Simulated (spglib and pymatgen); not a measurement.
An unreduced description of a crystal follows.

```
GaMo3
1.0
   -4.84406    -0.63483     0.76681
   -5.83234     1.97426    -3.31631
   -4.72447    -4.78761    -1.91573
Ga Mo
2 6
Cartesian
 -6.31078  -1.85679  -0.51395
 -9.16716  -2.94605  -3.51337
 -8.01594  -0.71095  -2.36381
 -3.91865  -0.50118  -0.22672
-11.83626  -2.61119  -4.15075
 -5.59391  -0.39354  -2.74721
 -3.85885  -2.57757  -1.56799
 -6.49806  -3.28091  -2.87600
```

**Question.** Reduce this cell to its standard setting and name the space group.

**Answer.** Cubic, point group m-3m, Pearson symbol cP8, A15 (Cr3Si type) structure; the primitive cell holds 8 atoms. Sites, in one of the equivalent choices of origin:

Space group Pm-3n (No. 223); a = b = c = 4.945 Å, α = β = γ = 90.00°

```csv
atom,site,symmetry,x,y,z
Ga,2a,m-3.,0.0000,0.0000,0.0000
Mo,6c,-4m.2,0.0000,0.5000,0.2500
```

The structure is the DFT-relaxed one (GGA, GGA+U or r2SCAN) of Materials Project entry mp-2377. Worked out with spglib and pymatgen to 0.01 Å.
